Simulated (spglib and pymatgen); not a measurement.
Space group Amm2 (No. 38); a = 4.1034 Å, b = 4.1329 Å, c = 17.1681 Å, α = β = γ = 90.00°

```
atom  site  symmetry       x       y       z
----  ----  --------  ------  ------  ------
Nd      2a       mm2  0.0000  0.0000  0.1024
Nd      2b       mm2  0.5000  0.5000  0.3975
Si      2b       mm2  0.5000  0.5000  0.0337
Si      2a       mm2  0.0000  0.0000  0.3248
Si      2b       mm2  0.5000  0.5000  0.1759
Cu      2a       mm2  0.0000  0.0000  0.4655
Rh      2a       mm2  0.0000  0.0000  0.7502
Rh      2b       mm2  0.5000  0.5000  0.7500
```

Problem. Which lines does a powder of this crystal give with Cu Kα radiation (λ = 1.54184 Å)?

Solution. Simulated powder pattern, Cu Kα, λ = 1.54184 Å (kinematic, ideal powder, no thermal factors, no anomalous dispersion; the 30 strongest lines at most, above 1 %, up to 2θ = 90°):

```
2θ (°)  d (Å)  I/Imax (%)       hkl
------  -----  ----------  --------
10.31   8.584          11     (002)
22.12   4.018         5.9     (011)
24.04   3.702          16     (102)
26.60   3.350         5.4     (013)
30.13   2.966         4.8     (104)
31.26   2.861          14     (006)
33.94   2.641          26     (015)
34.56   2.595         100     (113)
38.35   2.347          12     (106)
40.62   2.221         8.0     (115)
42.11   2.146         3.9     (008)
43.81   2.066          19     (020)
44.14   2.052          19     (200)
47.83   1.902          10     (108)
50.59   1.804         4.5     (122)
52.86   1.732         6.0     (019)
54.80   1.675         5.6     (026)
55.08   1.667         5.5     (206)
56.82   1.620          12     (215)
57.78   1.596         6.3     (119)
59.61   1.551         6.5     (126)
63.94   1.456          12     (220)
66.86   1.399         7.5     (128)
68.17   1.376         9.9  (1 1 11)
71.25   1.323         4.8     (219)
72.90   1.298         4.7     (226)
74.16   1.279         2.6     (035)
74.53   1.273          10     (133)
75.00   1.266         9.9     (313)
77.90   1.226         3.1  (0 0 14)
```

Structure: Materials Project mp-1220386, relaxed with DFT. By spglib and pymatgen, symprec 0.01 Å.
